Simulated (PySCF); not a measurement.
C2H3BF2O, SMILES F[C@@H]1COB1F.

Geometry optimised at B3LYP-D3(BJ)/def2-SVP. The structure was generated by enumeration; whether it is a known compound was not checked.

Method: TDDFT-ωB97X/def2-SVPD in PySCF.

Vertical excitations. Isolated molecule, no solvent.

Computed lowest excited states:
```tsv
state	energy (eV)	λ (nm)	f	main pairs
S1	7.14	174	0.008	HOMO→LUMO 86 %
S2	8.03	154	0.001	HOMO−1→LUMO 67 %, HOMO−2→LUMO 21 %
S3	8.64	144	0.023	HOMO−2→LUMO 61 %, HOMO−1→LUMO 19 %
S4	8.91	139	0.034	HOMO→LUMO+1 77 %
S5	9.31	133	0.008	HOMO→LUMO+3 33 %, HOMO−2→LUMO+1 21 %, HOMO−1→LUMO+1 11 %, HOMO→LUMO+4 6 %
S6	9.51	130	0.022	HOMO→LUMO+3 27 %, HOMO−2→LUMO+1 25 %, HOMO→LUMO+4 7 %, HOMO−2→LUMO 6 %
S7	9.65	128	0.016	HOMO−1→LUMO+1 47 %, HOMO−2→LUMO+1 14 %
S8	9.87	126	0.029	HOMO→LUMO+2 60 %
S9	9.99	124	0.040	HOMO−3→LUMO 25 %, HOMO−1→LUMO+3 24 %, HOMO→LUMO+2 12 %, HOMO−2→LUMO+3 9 %
S10	10.10	123	0.004	HOMO−1→LUMO+3 29 %, HOMO−2→LUMO+3 8 %, HOMO−2→LUMO+1 6 %, HOMO−1→LUMO+4 6 %
T1	6.38	194	0	HOMO→LUMO 84 %
T2	7.32	169	0	HOMO−2→LUMO 52 %, HOMO−1→LUMO 25 %
T3	7.69	161	0	HOMO−1→LUMO 59 %, HOMO−2→LUMO 27 %
T4	8.70	143	0	HOMO→LUMO+1 74 %
```
Triplets are in the Tamm–Dancoff approximation, which puts them higher than full response would, so one can lie above its singlet here.
